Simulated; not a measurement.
**Unnamed-code run on Lu2AlSi2 (P1, 5 atoms in the cell): self-consistent single point**

Method of the run: LDA (PW92), PAW files made with PBE (plane waves; the unnamed code).

Input as run:

Input for the unnamed code:
```yaml
crystal:
  lattice:
    - [-2.01197500, 2.79007500, 4.21717000]
    - [2.01197500, -2.79007500, 4.21717000]
    - [2.01197500, 2.79007500, -4.21717000]
  atoms:
    - { symbol: Lu, position: [0.68858000, 0.19589300, 0.49175500] }
    - { symbol: Lu, position: [0.28978300, 0.82296600, 0.51510000] }
    - { symbol: Al, position: [0.00182500, -0.01922300, -0.00770300] }
    - { symbol: Si, position: [0.29033400, 0.49787500, 0.78791100] }
    - { symbol: Si, position: [0.72947700, 0.50249000, 0.21293800] }
kpoints:
  mp_grid: { grid: [4, 5, 5] }
hamiltonian:
  xc: lda
  pseudopotentials: { paw: { folder: ./paw }, kind: paw }
scf:
  occupations: { method: gaussian, width: 0.0037 Ry }
output:
  forces: true
  eigenvalues: true
  stress: true
```

Output (repeated stretches shortened):

```
WARN basis.ecutwfc = 420 eV, the default
WARN dft: RAYON_NUM_THREADS=1 ignored (pool sized by the plan → 1); use --threads N
Pseudopotentials: kind: paw
Pseudopotential: Lu, paw, valence charge 25
Pseudopotential: Al, paw, valence charge 3
Pseudopotential: Si, paw, valence charge 4
Crystal: 5 atoms, lattice volume = 94.693 Å³
Basis set: ecut = 420 eV, 1837 PW (Γ)
Bands: 37, of which v1, the nominal top of the filled ones, is band 31 counted from 1 (30 counted from 0)
Symmetry: 1 space group operations
Space group: P1 (ITA 1), of the structure as read, at distance tolerance 4.6e-5 Å
k-points: 51 of 100 (time reversal used)
PAW frozen core: Lu, regenerated for the run's functional, and the local potential with it
PAW frozen core: Al, regenerated for the run's functional, and the local potential with it
PAW frozen core: Si, regenerated for the run's functional, and the local potential with it
Initial density: superposition of atomic densities (chi_scale 0.1, normalization cell, long waves kept (reshape's long-wave potential 0.00 eV rms))
Initial wavefunctions: pseudopotential atomic-orbital guess
Eigensolver: davidson
Functional: x = slater, c = lda
SCF iter   1: F=—  HF=-30720.887792 eV  |F-HF|=—  |Δ(HF+E_count)|=         —  Δρ=2.37e-2  dr2=7.07e-1  ethr=3.10e-3  ⟨swp⟩=10.3  Hψ=10664  notcnv=0
all-band conjugate gradients solve this SCF's bands
preconditioner: auto → Kerker (q_TF=auto, 2.535 Å⁻¹)
SCF iter   2: F=—  HF=-30720.748818 eV  |F-HF|=—  |Δ(HF+E_count)|=   1.39e-1  Δρ=1.51e-2  dr2=3.18e-1  ethr=1.16e-3  ⟨swp⟩=3.0  Hψ=4276  notcnv=0  defer=90
SCF iter   3: F=—  HF=-30720.712079 eV  |F-HF|=—  |Δ(HF+E_count)|=   3.67e-2  Δρ=6.22e-3  dr2=3.13e-2  ethr=5.22e-4  ⟨swp⟩=4.2  Hψ=3783  notcnv=0  defer=91
SCF iter   4: F=—  HF=-30720.648359 eV  |F-HF|=—  |Δ(HF+E_count)|=   6.37e-2  Δρ=2.80e-3  dr2=4.04e-3  ethr=5.13e-5  ⟨swp⟩=3.0  Hψ=5401  notcnv=0  defer=92
SCF iter   5: F=—  HF=-30720.646818 eV  |F-HF|=—  |Δ(HF+E_count)|=   1.54e-3  Δρ=6.17e-4  dr2=4.11e-4  ethr=6.62e-6  ⟨swp⟩=2.0  Hψ=3205  notcnv=0  defer=92
SCF iter   6: F=—  HF=-30720.646774 eV  |F-HF|=—  |Δ(HF+E_count)|=   4.47e-5  Δρ=2.90e-4  dr2=5.70e-5  ethr=6.73e-7  ⟨swp⟩=2.3  Hψ=3382  notcnv=0  defer=92
SCF iter   7: F=—  HF=-30720.646821 eV  |F-HF|=—  |Δ(HF+E_count)|=   4.69e-5  Δρ=2.09e-4  dr2=3.20e-5  ethr=9.35e-8  ⟨swp⟩=3.1  Hψ=4501  notcnv=0  defer=92
SCF iter   8: F=—  HF=-30720.646782 eV  |F-HF|=—  |Δ(HF+E_count)|=   3.84e-5  Δρ=8.32e-5  dr2=5.45e-6  ethr=5.24e-8  ⟨swp⟩=3.0  Hψ=4173  notcnv=0  defer=92
SCF iter   9: F=—  HF=-30720.646780 eV  |F-HF|=—  |Δ(HF+E_count)|=   1.86e-6  Δρ=1.60e-5  dr2=2.72e-7  ethr=8.93e-9  ⟨swp⟩=3.0  Hψ=3719  notcnv=0  defer=92
SCF iter  10: F=—  HF=-30720.646780 eV  |F-HF|=—  |Δ(HF+E_count)|=   6.65e-8  Δρ=8.01e-6  dr2=6.37e-8  ethr=1.64e-10  ⟨swp⟩=16.2  Hψ=14908  notcnv=0
SCF iter  11: F=-30720.646780 eV  HF=-30720.646780 eV  |F-HF|=2.23e-9  |Δ(HF+E_count)|=   8.56e-9  Δρ=3.12e-6  dr2=6.23e-9  ethr=1.04e-10  ⟨swp⟩=6.1  Hψ=9880  notcnv=0
SCF 1 converged in 11 iterations: F = -30720.646780 eV  dr2 = 6.23e-9
SCF converged after 11 iterations
Free energy (F): -30720.646780 eV
Harris-Foulkes:  -30720.646780 eV  (|F-HF|=2.23e-9)
Internal energy: -30720.643073 eV  (E = F + TS)
E sigma→0 (E₀):  -30720.644927 eV
Entropy (-TS):   -0.003707 eV (-0.741 meV/atom)
Fermi energy:    12.509091 eV
--- Per-component energies (eV) ---
  E_band       = 31.368248
  E_kinetic    = 950.529640
  E_local      = -15178.519518  (includes V_loc(G=0)·N_el)
  E_nonlocal   = 1436.453625
  E_hartree    = 6462.181120
  E_xc         = -566.363045
  E_vxc        = -636.448168  (∫ρ·V_xc dr)
  E_paw        = -15776.870230  (= ΣΔE_a)
  E_vpaw       = 534.991082  (= ΣTr[D̂ρ^β])
  E_aug_tail   = 0.000032  (compensation charges beyond the density's cutoff)
  E_ewald      = -8052.915616
  E_core_change = 4.860918  (= ΣΔE_core)
  E_smearing   = -0.003707  (= −TS)
  E_closure    = -0.000000  (closes the sum)
  Σ components = -30720.646780   (vs F -30720.646780, Δ=0.00e0)
--- Forces (eV/Å), atoms counted from 1 ---
  atom   1  Lu     0.01892235     0.09520231     1.19651833
  atom   2  Lu    -0.78848339     0.48117851    -0.58766700
  atom   3  Al     0.41738286    -0.23930791     0.02926967
  atom   4  Si     0.11613136    -0.24293645    -0.04364985
  atom   5  Si     0.23603595    -0.09413239    -0.59445231
  max |Σ_I F_I| component: 1.88e-5 eV/Å
--- Stress (GPa, compression-positive) ---
       -3.555160      -0.277601       0.492709
       -0.277601      -3.694648      -0.255149
        0.492709      -0.255149      -5.480480
  P = ⅓ Tr σ = -4.2434 GPa (-42.434 kbar)
  The stress holds the Pulay correction. Without it, at fixed plane waves, as pw.x and ABINIT print it: P = -4.2790 GPa
--- Band table (eV; the first three rows and the last of 51) ---
  k-point 0: bands = ["-43.1480", "-43.1186", "-13.9580", "-13.9446", "-13.8472", "-13.7828", "-13.7637", "-13.7150", "1.6552", "5.9235", "7.1250", "7.9698", "7.9779", "7.9788", "7.9848", "7.9911", "7.9918", "7.9935", "8.0054", "8.0064", "8.0191", [...]
  k-point 1: bands = ["-43.1458", "-43.1199", "-13.9646", "-13.9212", "-13.8437", "-13.8243", "-13.7635", "-13.7361", "2.2034", "5.2516", "7.5787", "7.9611", "7.9709", "7.9776", "7.9823", "7.9878", "7.9919", "7.9972", "8.0030", "8.0068", "8.0221", [...]
  k-point 2: bands = ["-43.1429", "-43.1215", "-13.9754", "-13.9497", "-13.9329", "-13.7774", "-13.7484", "-13.7328", "3.5146", "4.6857", "6.8515", "7.8757", "7.9697", "7.9804", "7.9845", "7.9883", "7.9911", "7.9955", "8.0024", "8.0097", "8.0186", [...]
  k-point 50: bands = ["-43.1426", "-43.1231", "-13.9903", "-13.9390", "-13.8406", "-13.8238", "-13.7587", "-13.7128", "3.1951", "4.3743", "7.7667", "7.8220", "7.9441", "7.9553", "7.9734", "7.9817", "7.9885", "7.9968", "7.9993", "8.0072", "8.0122", [...]
```

The run converged in 11 iterations.

The starting cell comes from a database of computed structures (which also holds hypothetical and non-ambient phases and stackings), without a prior relaxation at this level. Its atoms were displaced at random from the sites of space group no. 71. Spin-orbit coupling is off. With a pressure of about -4 GPa the cell is away from its equilibrium volume at this level. Forces in this geometry exceed 1 eV/Å. The unnamed code's pressure includes its estimate of the finite-basis (Pulay) stress.
